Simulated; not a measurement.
HCl5Si2, triplet, at the geometry of the source list (a higher spin typed on purpose: for a closed-shell molecule this is an excited state); R2SCAN/STO-3G run with an electronic-structure code.

Input for the program:
Input for the program:
```yaml
crystal:
  periodic: [false, false, false]
  atoms:
    - {symbol: Cl, position_ang: [1.65900000, -1.91840000, 0.81420000]}
    - {symbol: Si, position_ang: [1.17790000, -0.19910000, -0.10660000]}
    - {symbol: Cl, position_ang: [2.19790000, 1.30160000, 0.75540000]}
    - {symbol: Si, position_ang: [-1.12390000, 0.18820000, 0.00540000]}
    - {symbol: Cl, position_ang: [-1.83700000, 0.34190000, 1.89130000]}
    - {symbol: Cl, position_ang: [-1.58630000, 1.90450000, -0.96440000]}
    - {symbol: Cl, position_ang: [-2.12550000, -1.31730000, -0.90570000]}
    - {symbol: H, position_ang: [1.63790000, -0.30130000, -1.48950000]}
basis:
  gaussian:
    orbitals: STO-3G
hamiltonian:
  xc: r2scan
magnetization: {spin_polarized: true, initial_magnetization: 2}
```

Output, abridged:

```
Functional definition: r2SCAN
696 factors; integrals over basis functions are off by at most 2.9e-5 eV
mean field evaluation 1: about -77510.5973 eV, gradient 3.0e1 eV
mean field evaluation 2: about -77495.9372 eV, gradient 5.2e1 eV
mean field evaluation 4: about -77517.5547 eV, gradient 8.0e0 eV
mean field evaluation 8: about -77519.0839 eV, gradient 2.6e-1 eV
mean field evaluation 16: about -77519.0848 eV, gradient 1.0e-3 eV
mean field evaluation 32: about -77514.5423 eV, gradient 8.6e0 eV
mean field -77519.08478849 eV, -2848.7738216541 hartree, gradient 6.0e-5 eV, S^2 2.001312; 4 other end points of the search recorded, 0 dependent functions left out
reference -77519.08479431 eV, -2848.7738218679 hartree; 58, 56 occupied and 6, 8 virtual orbitals, 696 factors
Total energy: -77519.08479431 eV, -2848.7738218679 hartree
```
